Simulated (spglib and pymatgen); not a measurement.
# Sc$_{2}$Nb$_{3}$Si$_{4}$ structure problem

Sc₂Nb₃Si₄: orthorhombic, a = 6.7099 Å, b = 13.1367 Å, c = 6.9090 Å, α = 90.00°, β = 90.00°, γ = 90.00°.

Q: Give the spacings of the planes (3 -1 2) and (112) and the angle between them.

A: d(3 -1 2) = 1.859 Å, d(112) = 2.991 Å, angle between normals 36.5°; both lie in the zone [-1 -1 1].

Q: Give the spacings of the planes (112) and (3 1 -1) and the angle between them.

A: d(112) = 2.991 Å, d(3 1 -1) = 2.101 Å, angle between normals 78.9°; both lie in the zone [-3 7 -2].

Q: Give the spacings of the planes (-1 3 -2) and (232) and the angle between them.

A: d(-1 3 -2) = 2.514 Å, d(232) = 2.109 Å, angle between normals 113.8°; both lie in the zone [12 -2 -9].

Coordinates from mp-1200765 of the Materials Project (computed, not measured). Worked out with spglib and pymatgen to 0.01 Å.
